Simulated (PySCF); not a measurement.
Gas-phase reaction: 2 BF2OH ⇌ 2 BF + 2 OH + F2

Computed with PySCF and rigid-rotor harmonic-oscillator thermochemistry at 1 bar. † marks an energy on the PBE0/def2-TZVP geometry and frequencies; other levels use their own. MP2 freezes the core. 6-31G* has spherical d functions here. Open shells (unrestricted): OH (multiplicity 2, electronic degeneracy 4); the rest are closed-shell singlets. Spin-orbit splitting is ignored; it lowers the true energy and changes the entropy of OH. BF2OH: computed as isolated molecules; such fragments, hydroxides, amides, oligomers or adducts are transient or little studied in the gas. MP2 isn't extrapolated to the basis-set limit; its ΔH°(298 K) is 2163.3 kJ in def2-SVP and 2141.1 kJ in def2-TZVPP. The harmonic model lacks anharmonicity and excited electronic states, which grow with temperature; levels with a mode under 35 cm⁻¹ are left out. Internal rotation in BF2OH is treated as a harmonic vibration of one conformer, which makes the entropy rough.

ΔH° and ΔS° at 298 K: BLYP/def2-TZVP† 1973 kJ, 426 J/K; HF/6-31G* 1891 kJ, 428 J/K; MP2/def2-SVP† 2163 kJ, 426 J/K; PBE0/def2-TZVP 2066 kJ, 426 J/K; r2SCAN/def2-TZVP† 2077 kJ, 426 J/K; ωB97M-V/def2-TZVP† 2042 kJ, 426 J/K.

Problem. With the heat capacities included, give log10 K (1 bar) at 600, 800, 1200, 1800, 2500 K from BLYP/def2-TZVP†, HF/6-31G*, MP2/def2-SVP†, PBE0/def2-TZVP, r2SCAN/def2-TZVP†, ωB97M-V/def2-TZVP†.

Solution. 
```json
[
 {"T (K)": "600", "BLYP/def2-TZVP†": "-149.3", "HF/6-31G*": "-142.0", "MP2/def2-SVP†": "-165.9", "PBE0/def2-TZVP": "-157.4", "r2SCAN/def2-TZVP†": "-158.4", "ωB97M-V/def2-TZVP†": "-155.4"},
 {"T (K)": "800", "BLYP/def2-TZVP†": "-106.3", "HF/6-31G*": "-100.7", "MP2/def2-SVP†": "-118.7", "PBE0/def2-TZVP": "-112.4", "r2SCAN/def2-TZVP†": "-113.1", "ωB97M-V/def2-TZVP†": "-110.8"},
 {"T (K)": "1200", "BLYP/def2-TZVP†": "-63.3", "HF/6-31G*": "-59.6", "MP2/def2-SVP†": "-71.6", "PBE0/def2-TZVP": "-67.4", "r2SCAN/def2-TZVP†": "-67.9", "ωB97M-V/def2-TZVP†": "-66.4"},
 {"T (K)": "1800", "BLYP/def2-TZVP†": "-34.9", "HF/6-31G*": "-32.2", "MP2/def2-SVP†": "-40.4", "PBE0/def2-TZVP": "-37.6", "r2SCAN/def2-TZVP†": "-37.9", "ωB97M-V/def2-TZVP†": "-36.9"},
 {"T (K)": "2500", "BLYP/def2-TZVP†": "-19.1", "HF/6-31G*": "-17.1", "MP2/def2-SVP†": "-23.0", "PBE0/def2-TZVP": "-21.0", "r2SCAN/def2-TZVP†": "-21.2", "ωB97M-V/def2-TZVP†": "-20.5"}
]
```
